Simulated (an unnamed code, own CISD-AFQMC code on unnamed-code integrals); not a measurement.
H2NS, SMILES `[NH+]S` (lower singlet; H–N–S–H torsion 0°) (charge 1, multiplicity 1). This singlet lies 1.30 eV below the relaxed triplet at the level composite: frozen-core CCSD(T) with HF/cc-pVQZ and the correlation energy extrapolated as X^-3 from cc-pVTZ and cc-pVQZ, plus phaseless AFQMC minus CCSD(T) in cc-pVTZ // PBE0-D3(BJ)/def2-TZVP (unnamed code).

Cartesian coordinates (Å):
SMILES: [NH+]S
```xyz
4

N     -0.8118     0.4215     0.0039
S      0.6742     0.6804     0.0161
H     -1.1553    -0.5484    -0.0160
H      1.2929    -0.5534    -0.0039
```
Charge +1, spin multiplicity 1.

Frozen-core correlation energies in cc-pVDZ at a geometry from PBE0-D3(BJ)/def2-TZVP, on an HF energy of -452.76874 Ha (<S^2> = 0.00, restricted and unstable towards unrestricted orbitals). Wave-function levels are from the unnamed code, the walk from an own CISD-AFQMC code on the unnamed code integrals (time step 0.005/Ha, trial state from CCSD amplitudes, largest double 0.16).

| level | correlation energy (mHa) |
|---|---|
| MP2 | -295.0 |
| CCSD | -321.1 |
| CCSD(T) | -333.7 |
| CCSDTQ | -335.5 |

What correlation energy does phaseless AFQMC give, and where does it lie among these levels?

-335.7 ± 0.4 mHa (one standard error). AFQMC minus each level: MP2 -40.6 mHa, CCSD -14.6 mHa, CCSD(T) -2.0 mHa, CCSDTQ -0.2 mHa.
